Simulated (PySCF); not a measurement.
Benzophenone, SMILES O=C(c1ccccc1)c1ccccc1, singlet, GFN2-xTB optimised geometry.

```
24

O      1.47    -1.26    -0.57
C      0.87    -0.37     0.00
C      1.58     0.72     0.72
C      1.07     1.29     1.88
C      1.78     2.28     2.54
C      3.00     2.71     2.04
C      3.52     2.14     0.89
C      2.82     1.14     0.24
C     -0.61    -0.33     0.02
C     -1.32     0.87     0.01
C     -2.70     0.87     0.00
C     -3.39    -0.33     0.00
C     -2.70    -1.53     0.00
C     -1.32    -1.53     0.00
H      0.13     0.94     2.29
H      1.39     2.71     3.44
H      3.55     3.49     2.55
H      4.47     2.47     0.50
H      3.21     0.67    -0.66
H     -0.78     1.81    -0.01
H     -3.24     1.80    -0.02
H     -4.47    -0.33     0.00
H     -3.24    -2.47    -0.01
H     -0.76    -2.46    -0.01
```

Density from PBE0/def2-SVP in PySCF at that geometry.

Minimum of the electron density along straight lines between bonded atoms, close to the bond critical point (lines longer than 1.1 times the sum of covalent radii, or with two minima, are not listed):

```csv
bond,length / Å,ρ at the minimum / e bohr⁻³,∇²ρ there / e bohr⁻⁵,position (fraction from the first atom)
O1–C2,1.215,0.405,0.31,0.67
C2–C3,1.486,0.269,-0.66,0.50
C3–C4,1.393,0.307,-0.77,0.50
C4–C5,1.383,0.313,-0.81,0.50
C5–C6,1.386,0.312,-0.80,0.50
C6–C7,1.386,0.312,-0.80,0.50
C3–C8,1.393,0.307,-0.77,0.50
C7–C8,1.382,0.314,-0.81,0.50
C2–C9,1.486,0.269,-0.66,0.50
C9–C10,1.393,0.307,-0.77,0.50
C10–C11,1.383,0.313,-0.81,0.50
C11–C12,1.386,0.312,-0.80,0.50
C12–C13,1.386,0.312,-0.80,0.50
C9–C14,1.393,0.307,-0.77,0.50
C13–C14,1.382,0.314,-0.81,0.50
C4–H15,1.080,0.285,-1.10,0.64
C5–H16,1.080,0.284,-1.08,0.63
C6–H17,1.080,0.284,-1.09,0.63
C7–H18,1.080,0.284,-1.08,0.63
C8–H19,1.080,0.286,-1.11,0.64
C10–H20,1.080,0.285,-1.10,0.64
C11–H21,1.080,0.284,-1.08,0.63
C12–H22,1.080,0.284,-1.09,0.63
C13–H23,1.080,0.284,-1.08,0.63
C14–H24,1.080,0.286,-1.11,0.64
```
